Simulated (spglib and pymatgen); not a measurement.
Space group Immm (No. 71); a = 4.778 Å, b = 7.504 Å, c = 15.827 Å, α = 90.00°, β = 90.00°, γ = 90.00°

| atom | site | symmetry | x | y | z |
|---|---|---|---|---|---|
| La | 4j | mm2 | 0.0000 | 0.5000 | 0.1309 |
| La | 2a | mmm | 0.0000 | 0.0000 | 0.0000 |
| Ag | 8l | m.. | 0.0000 | 0.3084 | 0.3310 |
| Sn | 4i | mm2 | 0.0000 | 0.0000 | 0.2162 |
| Sn | 4h | m2m | 0.0000 | 0.1920 | 0.5000 |

**Question.** List the spots of the zero-order Laue zone for the beam along [010].

**Answer.** one of each Friedel pair, out to 0.70 1/Å (kinematic intensities, thin crystal, no double diffraction; above 0.5 % of the strongest):

```
hkl     g (1/Å)  d (Å)  I (%)
------  -------  -----  -----
105       0.379  2.639    5.5
1 0 -5    0.379  2.639    5.5
006       0.379  2.638     42
200       0.419  2.389    100
107       0.489  2.044    3.1
1 0 -7    0.489  2.044    3.1
008       0.505  1.978    4.9
206       0.565  1.771     22
2 0 -6    0.565  1.771     22
109       0.606  1.650     14
1 0 -9    0.606  1.650     14
0 0 10    0.632  1.583    1.4
208       0.656  1.524    2.7
2 0 -8    0.656  1.524    2.7
305       0.703  1.423    2.0
3 0 -5    0.703  1.423    2.0
```

Coordinates from mp-1205490 of the Materials Project (computed, not measured). Worked out with spglib and pymatgen to 0.01 Å.
